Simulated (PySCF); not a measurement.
Gas-phase reaction: 2 InF₃ + 3 Br₂ ⇌ 2 InBr₃ + 3 F₂

Method: PySCF energies plus ideal-gas RRHO corrections (1 bar). † marks an energy on the PBE0/def2-TZVP geometry and frequencies. CCSD(T) freezes the core. All species are closed-shell singlets. In: scalar-relativistic def2 core potential, no spin-orbit coupling. Br: all electrons, no relativistic terms. CCSD(T) isn't extrapolated to the basis-set limit.

```tsv
level	ΔH°(298 K), kJ
BLYP/def2-TZVP†	853
CCSD(T)/def2-SVP†	?
HF/def2-TZVP†	882
LDA/def2-TZVP†	811
ωB97M-V/def2-TZVP†	?
ωB97X-V/def2-TZVP†	?
```

Some entries are withheld; supply them.


- CCSD(T)/def2-SVP†, ΔH°(298 K), kJ: 739
- ωB97M-V/def2-TZVP†, ΔH°(298 K), kJ: 831
- ωB97X-V/def2-TZVP†, ΔH°(298 K), kJ: 833
